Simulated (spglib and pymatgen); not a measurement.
Total pair distribution g(r) of the ideal crystal, all pairs weighted alike, broadened by a Gaussian of σ = 0.08 Å:

(r (Å), g(r)): (2.2, 0.00); (2.3, 0.01); (2.4, 0.21); (2.5, 1.47); (2.6, 3.81); (2.7, 2.64); (2.8, 0.44); (2.9, 0.50); (3.0, 1.40); (3.1, 1.08); (3.2, 1.74); (3.3, 2.33); (3.4, 1.29); (3.5, 2.03); (3.6, 1.35); (3.7, 0.19); (3.8, 0.01); (3.9, 0.00); (4.0, 0.01); (4.1, 0.21); (4.2, 1.52); (4.3, 2.63); (4.4, 1.23); (4.5, 0.73); (4.6, 1.24); (4.7, 0.54); (4.8, 0.17); (4.9, 1.08); (5.0, 2.49); (5.1, 1.35); (5.2, 0.16); (5.3, 0.02); (5.4, 0.38); (5.5, 1.58); (5.6, 1.48); (5.7, 0.34); (5.8, 0.03); (5.9, 0.22); (6.0, 1.12)

**Question.** Which structure gives this pair distribution?
A) CeO, Fm-3m (No. 225), a = b = c = 4.9663 Å, α = β = γ = 90.00°
B) CeAs, Fm-3m (No. 225), a = b = c = 6.0861 Å, α = β = γ = 90.00°
C) CeTe, Fm-3m (No. 225), a = b = c = 6.4262 Å, α = β = γ = 90.00°
D) CeAl4, I4/mmm (No. 139), a = b = 4.2731 Å, c = 11.2343 Å, α = β = γ = 90.00°

**Answer.** D, CeAl4, I4/mmm (No. 139), a = b = 4.2731 Å, c = 11.2343 Å, α = β = γ = 90.00°

Other candidates: CeAs, DFT-relaxed, Materials Project mp-2748; CeO, DFT-relaxed, Materials Project mp-10688; CeTe, DFT-relaxed, Materials Project mp-1525.

Structure: Materials Project mp-2289, relaxed with DFT. Worked out with spglib and pymatgen to 0.01 Å.
